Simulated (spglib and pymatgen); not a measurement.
Space group I4/mmm (No. 139); a = 4.1144 Å, b = 4.1144 Å, c = 18.9408 Å, α = 90.00°, β = 90.00°, γ = 90.00°

```
atom  site  symmetry       x       y       z
----  ----  --------  ------  ------  ------
Pr      4e       4mm  0.0000  0.0000  0.3126
Fe      4c      mmm.  0.0000  0.5000  0.0000
Se      4e       4mm  0.0000  0.0000  0.0987
O       4d      -4m2  0.0000  0.5000  0.2500
O       2b     4/mmm  0.0000  0.0000  0.5000
```

In the conventional cell, repeated periodically, the Se atom at (0.0000, 0.0000, 0.0987) of the first cell is replaced by Sc; no atom relaxes.

Task: Give the symmetry of the changed crystal and its independent sites.

Result: Tetragonal, point group 4mm (order 8, from 16), Pearson symbol tP18. Geometry alone; nothing is said of energy. Sites in one of the equivalent settings:

Space group P4mm (No. 99); a = b = 4.1144 Å, c = 18.9408 Å, α = β = γ = 90.00°

| atom | site | symmetry | x | y | z |
|---|---|---|---|---|---|
| Pr | 1a | 4mm | 0.0000 | 0.0000 | 0.3126 |
| Pr | 1b | 4mm | 0.5000 | 0.5000 | 0.1874 |
| Fe | 2c | 2mm. | 0.0000 | 0.5000 | 0.0000 |
| Se | 1b | 4mm | 0.5000 | 0.5000 | 0.4013 |
| Sc | 1a | 4mm | 0.0000 | 0.0000 | 0.0987 |
| O | 2c | 2mm. | 0.0000 | 0.5000 | 0.2500 |
| O | 1b | 4mm | 0.5000 | 0.5000 | 0.0000 |
| Pr | 1b | 4mm | 0.5000 | 0.5000 | 0.8126 |
| Pr | 1a | 4mm | 0.0000 | 0.0000 | 0.6874 |
| Fe | 2c | 2mm. | 0.0000 | 0.5000 | 0.5000 |
| Se | 1a | 4mm | 0.0000 | 0.0000 | 0.9013 |
| Se | 1b | 4mm | 0.5000 | 0.5000 | 0.5987 |
| O | 2c | 2mm. | 0.0000 | 0.5000 | 0.7500 |
| O | 1a | 4mm | 0.0000 | 0.0000 | 0.5000 |

Structure: Materials Project mp-1080777, relaxed with DFT. By spglib and pymatgen, symprec 0.01 Å.
